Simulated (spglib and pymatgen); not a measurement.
**RbAsF6 in R-3**

Space group R-3, hexagonal axes (No. 148); a = b = 7.4349 Å, c = 7.4276 Å, α = β = 90.00°, γ = 120.00°

| atom | site | symmetry | x | y | z |
|---|---|---|---|---|---|
| Rb | 3b | -3. | 0.0000 | 0.0000 | 0.5000 |
| As | 3a | -3. | 0.0000 | 0.0000 | 0.0000 |
| F | 18f | 1 | 0.1510 | 0.2144 | 0.1370 |

Expand the sites to the full conventional cell.

24 atoms, in fractional coordinates:

| atom | x | y | z |
|---|---|---|---|
| Rb | 0.0000 | 0.0000 | 0.5000 |
| Rb | 0.3333 | 0.6667 | 0.1667 |
| Rb | 0.6667 | 0.3333 | 0.8333 |
| As | 0.0000 | 0.0000 | 0.0000 |
| As | 0.3333 | 0.6667 | 0.6667 |
| As | 0.6667 | 0.3333 | 0.3333 |
| F | 0.0634 | 0.8490 | 0.1370 |
| F | 0.1189 | 0.6033 | 0.8037 |
| F | 0.1510 | 0.2144 | 0.1370 |
| F | 0.1823 | 0.4523 | 0.5297 |
| F | 0.2144 | 0.0634 | 0.8630 |
| F | 0.2699 | 0.8177 | 0.5297 |
| F | 0.3967 | 0.5157 | 0.8037 |
| F | 0.4523 | 0.2699 | 0.4703 |
| F | 0.4843 | 0.8811 | 0.8037 |
| F | 0.5157 | 0.1189 | 0.1963 |
| F | 0.5477 | 0.7301 | 0.5297 |
| F | 0.6033 | 0.4843 | 0.1963 |
| F | 0.7301 | 0.1823 | 0.4703 |
| F | 0.7856 | 0.9366 | 0.1370 |
| F | 0.8177 | 0.5477 | 0.4703 |
| F | 0.8490 | 0.7856 | 0.8630 |
| F | 0.8811 | 0.3967 | 0.1963 |
| F | 0.9366 | 0.1510 | 0.8630 |

The structure is the DFT-relaxed one (GGA, GGA+U or r2SCAN) of Materials Project entry mp-9819. (spglib and pymatgen; tolerance 0.01 Å.)
